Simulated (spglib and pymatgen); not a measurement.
Zn7Sb8Ru9 in Fm-3m

```cif
data_Ru36Sb32Zn28
_chemical_formula_sum 'Zn28 Sb32 Ru36'
_space_group_name_H-M_alt 'Fm-3m'
_space_group_IT_number 225
_space_group_name_Hall '-F 4 2 3'
_cell_length_a 12.01190
_cell_length_b 12.01190
_cell_length_c 12.01190
_cell_angle_alpha 90.000
_cell_angle_beta 90.000
_cell_angle_gamma 90.000
loop_
_atom_site_label
_atom_site_type_symbol
_atom_site_symmetry_multiplicity
_atom_site_Wyckoff_symbol
_atom_site_fract_x
_atom_site_fract_y
_atom_site_fract_z
_atom_site_occupancy
Zn1 Zn 24 d 0.00000 0.25000 0.25000 1
Zn2 Zn 4 a 0.00000 0.00000 0.00000 1
Sb1 Sb 24 e 0.00000 0.00000 0.27401 1
Sb2 Sb 8 c 0.25000 0.25000 0.25000 1
Ru1 Ru 32 f 0.12351 0.12351 0.12351 1
Ru2 Ru 4 b 0.50000 0.50000 0.50000 1
```

**Question.** How many optical modes are there at Γ, of which symmetry, and which show in IR and Raman spectra?

**Answer.** Point group m-3m, 24 atoms in the primitive cell, 72 modes. Γ = 2A1g + 2Eg + 2T1g + 4T2g + 2A2u + 2Eu + 10T1u + 4T2u. Acoustic: T1u. IR active: 9T1u. Raman active: 2A1g + 2Eg + 4T2g. Silent: 2T1g + 2A2u + 2Eu + 4T2u. (Labels as in phonopy's character tables, standard setting.)

The structure is the DFT-relaxed one (GGA, GGA+U or r2SCAN) of Materials Project entry mp-981247. By spglib and pymatgen, symprec 0.01 Å.
